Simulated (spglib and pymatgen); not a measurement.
A powder of Hf₆Zn₆N is cubic.

Simulated powder pattern, Cu Kα, λ = 1.54184 Å (kinematic, ideal powder, no thermal factors, no anomalous dispersion; the 18 strongest lines at most, above 1 %, up to 2θ = 90°):

```tsv
2θ (°)	I/Imax (%)
12.90	7.7
30.06	17
32.83	26
37.04	49
39.37	100
43.03	23
45.78	3.6
48.41	3.2
55.16	12
59.73	7.8
64.10	12
66.75	47
68.32	11
72.41	2.6
74.92	3.2
80.34	18
82.78	7.3
84.23	6.4
```

**Question.** Index the lines and give the lattice centring and cell parameters.

**Answer.** Centring F, a = b = c = 11.891 Å, α = β = γ = 90.00°. Lines: 12.90° (111), 30.06° (400), 32.83° (331), 37.04° (422), 39.37° (511)+(333), 43.03° (440), 45.78° (442), 48.41° (620), 55.16° (551)+(711), 59.73° (731)+(553), 64.10° (733), 66.75° (822)+(660), 68.32° (555)+(751), 72.41° (753)+(911), 74.92° (664), 80.34° (933)+(755), 82.78° (10 2 0)+(862), 84.23° (773)+(951). The structure behind the pattern has space group Fd-3m, origin choice 1 (No. 227); the lines alone need not fix it.

The structure is the DFT-relaxed one (GGA, GGA+U or r2SCAN) of Materials Project entry mp-1016107. (spglib and pymatgen; tolerance 0.01 Å.)
